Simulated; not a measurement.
Input and output of a self-consistent single point for the (100) slab of SiO2 (cut from a parent of space group no. 136; 12 atoms in the cell) (unnamed code).

Computed with PBE (plane waves, PAW; the unnamed code).

```yaml
crystal:
  lattice:
    - [4.19254, 0.00000, 0.00000]
    - [0.00000, 2.67801, 0.00000]
    - [0.00000, 0.00000, 21.91549]
  atoms:
    - { symbol: Si, position: [0.00000, 0.00000, 0.45217] }
    - { symbol: Si, position: [0.50000, 0.50000, 0.35652] }
    - { symbol: O, position: [0.30600, 0.00000, 0.31941] }
    - { symbol: O, position: [0.19400, 0.50000, 0.41506] }
    - { symbol: O, position: [0.80600, 0.50000, 0.48928] }
    - { symbol: O, position: [0.69400, 0.00000, 0.39364] }
    - { symbol: Si, position: [0.00000, 0.00000, 0.64348] }
    - { symbol: Si, position: [0.50000, 0.50000, 0.54783] }
    - { symbol: O, position: [0.30600, 0.00000, 0.51071] }
    - { symbol: O, position: [0.19400, 0.50000, 0.60637] }
    - { symbol: O, position: [0.80600, 0.50000, 0.68059] }
    - { symbol: O, position: [0.69400, 0.00000, 0.58494] }
```

Reference input (self-consistent single point, DFT, PBE, plane waves, default PAW files): basis.ecutwfc = 30.9 Ry; kpoints.mp_grid.grid = 5 8 1; hamiltonian.xc = pbe; hamiltonian.pseudopotentials = {kind: paw} (the program's default PAW files); scf.occupations.method = fermi_dirac; scf.occupations.width = 0.0015 Ry. This run's input differs from it in these lines:

Input for the unnamed code:
```diff
@@ -20,3 +20,3 @@
 basis:
-  ecutwfc: 30.9 Ry
+  ecutwfc: 21.7 Ry
 kpoints:
```

The program printed (abridged):

```
SCF iter   1: F=—  HF=-7087.343835 eV  |F-HF|=—  |Δ(HF+E_count)|=         —  Δρ=1.60e-2  dr2=1.74e-1  ethr=1.77e-3  ⟨swp⟩=9.9  Hψ=4213  notcnv=0  defer=22
all-band conjugate gradients solve this SCF's bands
preconditioner: auto → Resta (q_TF=auto, 2.180 Å⁻¹)
SCF iter   2: F=—  HF=-7087.327134 eV  |F-HF|=—  |Δ(HF+E_count)|=   1.67e-2  Δρ=6.21e-3  dr2=2.47e-2  ethr=2.72e-4  ⟨swp⟩=3.1  Hψ=1312  notcnv=0  defer=98
   [... lines left out ...]
SCF iter   5: F=—  HF=-7087.339533 eV  |F-HF|=—  |Δ(HF+E_count)|=   1.05e-4  Δρ=1.22e-4  dr2=2.95e-5  ethr=7.41e-7  ⟨swp⟩=3.3  Hψ=1293  notcnv=0  defer=98
SCF iter   6: F=—  HF=-7087.339604 eV  |F-HF|=—  |Δ(HF+E_count)|=   7.06e-5  Δρ=6.37e-5  dr2=6.85e-6  ethr=4.60e-8  ⟨swp⟩=2.2  Hψ=1099  notcnv=0  defer=98
SCF iter   7: F=—  HF=-7087.339603 eV  |F-HF|=—  |Δ(HF+E_count)|=   4.28e-7  Δρ=1.22e-5  dr2=2.25e-7  ethr=1.07e-8  ⟨swp⟩=2.3  Hψ=1055  notcnv=0  defer=98
SCF iter   8: F=-7087.339604 eV  HF=-7087.339603 eV  |F-HF|=1.21e-8  |Δ(HF+E_count)|=   5.27e-8  Δρ=3.63e-6  dr2=2.03e-8  ethr=1.56e-10  ⟨swp⟩=19.6  Hψ=4482  notcnv=0
SCF 1 converged in 8 iterations: F = -7087.339604 eV  dr2 = 2.03e-8
Free energy (F): -7087.339604 eV
Internal energy: -7087.339604 eV  (E = F + TS)
E sigma→0 (E₀):  -7087.339604 eV
Fermi energy:    0.582742 eV
--- Forces (eV/Å), atoms counted from 1 ---
  atom   1  Si     0.55910121     0.00000000    -0.06176094
  atom   2  Si    -4.78804420     0.00000000    -0.17094779
  atom   3  O      2.80223431    -0.00000000    -0.18173541
  atom   4  O     -0.08440565     0.00000000     0.39504633
  atom   5  O     -0.16571171     0.00000000    -0.04900404
  atom   6  O      1.67685053     0.00000000    -0.49491364
  atom   7  Si    -4.78804420     0.00000000     0.17094779
  atom   8  Si     0.55910121     0.00000000     0.06176094
  atom   9  O     -0.16571171     0.00000000     0.04900404
   [... lines left out ...]
  atom  12  O     -0.08440565     0.00000000    -0.39504633
--- Stress (GPa, compression-positive) ---
        1.452384       0.000000       0.000000
        0.000000      -4.968426       0.000000
        0.000000       0.000000       2.158280
  P = ⅓ Tr σ = -0.4526 GPa (-4.526 kbar)
  The stress holds the Pulay correction. Without it, at fixed plane waves, as pw.x and ABINIT print it: P = -15.4670 GPa
```

The run converged in 8 iterations. Against the reference run the free energy goes up by 330 meV/atom, the largest force hardly changes (4.794 to 4.791 eV/Å) and the gap on the mesh goes from 3.444 to 3.420 eV.

The starting cell has typed, rounded lattice constants, without a prior relaxation at this level. The slab is cut from that crystal, and its faces are unrelaxed. Its lattice was rescaled by up to half a per cent. Spin polarisation is off, though cut faces can carry moments; a gap of a slab can lie between surface states. Forces in this geometry exceed 1 eV/Å. The cutoff lies below the one recommended for these files.
